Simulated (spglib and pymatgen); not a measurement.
CoIr: one structure

```
CELL_PARAMETERS angstrom
      2.67464     0.00000     0.00000
     -1.33732     2.31631     0.00000
      0.00000     0.00000     4.10252
ATOMIC_POSITIONS crystal
  Co 0.00000 0.00000 0.00000
  Ir 0.66667 0.33333 0.50000
```

Convert this structure to an XYZ file.


```xyz
2
Lattice="2.6746 0.0000 0.0000 -1.3373 2.3163 0.0000 0.0000 0.0000 4.1025" Properties=species:S:1:pos:R:3 pbc="T T T"
Co     0.0000     0.0000     0.0000
Ir     1.3373     0.7721     2.0513
```

Coordinates from mp-1226007 of the Materials Project (computed, not measured). By spglib and pymatgen, symprec 0.01 Å.
